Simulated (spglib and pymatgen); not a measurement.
This cell was written in a non-standard basis with a shifted origin.

```cif
data_AlLa3N
_chemical_formula_sum 'Al1 La3 N1'
_space_group_name_H-M_alt 'P 1'
_space_group_IT_number 1
_cell_length_a 7.20898
_cell_length_b 8.82917
_cell_length_c 7.20898
_cell_angle_alpha 144.736
_cell_angle_beta 120.000
_cell_angle_gamma 90.000
loop_
_space_group_symop_operation_xyz
  'x, y, z'
loop_
_atom_site_label
_atom_site_type_symbol
_atom_site_fract_x
_atom_site_fract_y
_atom_site_fract_z
_atom_site_occupancy
Al1 Al 0.27240 0.57724 0.20126 1
La1 La 0.77240 0.57724 0.70126 1
La2 La 0.27240 0.57724 0.70126 1
La3 La 0.77240 0.57724 0.20126 1
N1 N 0.27240 0.07724 0.20126 1
```

Task: Find the space group, the conventional cell and the occupied Wyckoff positions.

Result: Cubic, point group m-3m, Pearson symbol cP5, anti-perovskite structure; the primitive cell holds 5 atoms. Sites, in one of the equivalent choices of origin:

Space group Pm-3m (No. 221); a = b = c = 5.098 Å, α = β = γ = 90.00°

```
atom  site  symmetry       x       y       z
----  ----  --------  ------  ------  ------
La      3c    4/mm.m  0.0000  0.5000  0.5000
Al      1a      m-3m  0.0000  0.0000  0.0000
N       1b      m-3m  0.5000  0.5000  0.5000
```

Structure: Materials Project mp-4505, relaxed with DFT. Worked out with spglib and pymatgen to 0.01 Å.
